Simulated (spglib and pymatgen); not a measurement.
This cell was written in a non-standard basis with a shifted origin.

```
Yb2Ge2Ir
1.0
    4.62104    -9.69802    -0.53253
  -11.44354    -3.85721     7.08010
    1.77277     4.35308    -3.52239
Ge Ir Yb
4 2 4
Direct
  0.70216   0.39753   0.85803
  0.85971   0.11347   0.57397
  0.56389   0.94317   0.40367
  0.72144   0.65911   0.11961
  0.93612   0.38361   0.84411
  0.48748   0.67303   0.13353
  0.02787   0.95479   0.41529
  0.20865   0.69983   0.16033
  0.21495   0.35681   0.81731
  0.39573   0.10185   0.56235
```

Q: Reduce this cell to its standard setting and name the space group.

A: Monoclinic, point group 2/m, Pearson symbol mS20; the primitive cell holds 10 atoms. Sites, in one of the equivalent choices of origin:

Space group C2/m (No. 12); a = 10.9239 Å, b = 4.3204 Å, c = 10.3163 Å, α = γ = 90.00°, β = 119.23°

```tsv
atom	site	symmetry	x	y	z
Yb	4i	m	0.1839	0.0000	0.1104
Yb	4i	m	0.0031	0.0000	0.6747
Ge	4i	m	0.4904	0.0000	0.1211
Ge	4i	m	0.3521	0.0000	0.4372
Ir	4i	m	0.2757	0.0000	0.6310
```

Structure: Materials Project mp-10998, relaxed with DFT. By spglib and pymatgen, symprec 0.01 Å.
